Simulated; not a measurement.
Mean bond length (Å) of eight silicon and germanium compounds: PBE-D3(BJ) beside B3LYP-D3(BJ), computed with an electronic-structure code for isolated molecules in the bases named; differences from unrounded values. The eight are the first of their class met in an unordered collection, after screening for sound electronic states; none was chosen by its value. Each level has its own optimised geometry.

```tsv
molecule	basis	B3LYP-D3(BJ)	PBE-D3(BJ)	difference
Si(F)(Me)3 (C3H9FSi), SMILES C[Si](C)(C)F	def2-SVP	1.322	1.329	0.007
CH9NO2Si2, SMILES CN[SiH2]O[SiH2]O	def2-SVP	1.387	1.398	0.011
CH5AsF2Si, SMILES C[Si](F)(F)[AsH2]	def2-SVP	1.538	1.547	0.009
Si(F)2(H)(NCO) (CHF2NOSi), SMILES O=C=N[SiH](F)F	def2-SVP	1.458	1.469	0.011
C₃H₆GeO, SMILES [CH3][Ge@H]1[CH]=C[O]1	def2-SVP	1.486	1.493	0.007
CH₇ClSi₂, SMILES C[SiH2][SiH2]Cl	def2-SVP	1.561	1.570	0.009
Si(Cl)(F)2(NCO) (CClF2NOSi), SMILES O=C=N[Si](F)(F)Cl	def2-SVP	1.547	1.557	0.010
Se(SMe)(SiH3) (CH6SSeSi), SMILES [SiH3][Se]SC	def2-SVP	1.572	1.580	0.007
```

PBE-D3(BJ) lies below B3LYP-D3(BJ) in 0 and above it in 8 of the eight; the mean signed difference is 0.009 and the largest 0.011 Å.
